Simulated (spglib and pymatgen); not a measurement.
RbCrSe₂ in R3m

Space group R3m, hexagonal axes (No. 160); a = b = 3.8547 Å, c = 23.2329 Å, α = β = 90.00°, γ = 120.00°

```json
[
 {"atom": "Rb", "site": "3a", "symmetry": "3m", "x": "0.0000", "y": "0.0000", "z": "0.8341"},
 {"atom": "Cr", "site": "3a", "symmetry": "3m", "x": "0.0000", "y": "0.0000", "z": "0.0023"},
 {"atom": "Se", "site": "3a", "symmetry": "3m", "x": "0.0000", "y": "0.0000", "z": "0.6114"},
 {"atom": "Se", "site": "3a", "symmetry": "3m", "x": "0.0000", "y": "0.0000", "z": "0.3926"}
]
```

**Question.** Expand the sites to the full conventional cell.

**Answer.** 12 atoms, in fractional coordinates:

| atom | x | y | z |
|---|---|---|---|
| Rb | 0.0000 | 0.0000 | 0.8341 |
| Rb | 0.3333 | 0.6667 | 0.5008 |
| Rb | 0.6667 | 0.3333 | 0.1674 |
| Cr | 0.0000 | 0.0000 | 0.0023 |
| Cr | 0.3333 | 0.6667 | 0.6690 |
| Cr | 0.6667 | 0.3333 | 0.3356 |
| Se | 0.0000 | 0.0000 | 0.6114 |
| Se | 0.3333 | 0.6667 | 0.2781 |
| Se | 0.6667 | 0.3333 | 0.9447 |
| Se | 0.0000 | 0.0000 | 0.3926 |
| Se | 0.3333 | 0.6667 | 0.0593 |
| Se | 0.6667 | 0.3333 | 0.7259 |

Coordinates from mp-1206603 of the Materials Project (computed, not measured). Worked out with spglib and pymatgen to 0.01 Å.
